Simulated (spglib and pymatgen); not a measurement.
```cif
data_Er4In4Pt16
_chemical_formula_sum 'Er4 In4 Pt16'
_space_group_name_H-M_alt 'F-43m'
_space_group_IT_number 216
_space_group_name_Hall 'F -4 2 3'
_cell_length_a 7.63398
_cell_length_b 7.63398
_cell_length_c 7.63398
_cell_angle_alpha 90.000
_cell_angle_beta 90.000
_cell_angle_gamma 90.000
loop_
_atom_site_label
_atom_site_type_symbol
_atom_site_symmetry_multiplicity
_atom_site_Wyckoff_symbol
_atom_site_fract_x
_atom_site_fract_y
_atom_site_fract_z
_atom_site_occupancy
Er1 Er 4 a 0.00000 0.00000 0.00000 1
In1 In 4 d 0.75000 0.75000 0.75000 1
Pt1 Pt 16 e 0.37535 0.37535 0.37535 1
```

**Question.** Describe the stacking of atomic layers parallel to (001) and the surface mesh of an ideal cut.

**Answer.** Surface mesh 5.398 Å × 5.398 Å, angle 90.0°, area 29.14 Å². The stacking repeats (up to a lateral shift) every 3.817 Å. Layers (atoms within 0.1 Å grouped), per mesh:

```tsv
layer	height (Å)	atoms	gap to next (Å)
1	0.00	In	0.96
2	0.96	Pt2	0.95
3	1.91	Er	0.95
4	2.86	Pt2	0.96
```

The structure is the DFT-relaxed one (GGA, GGA+U or r2SCAN) of Materials Project entry mp-1080382. By spglib and pymatgen, symprec 0.01 Å.
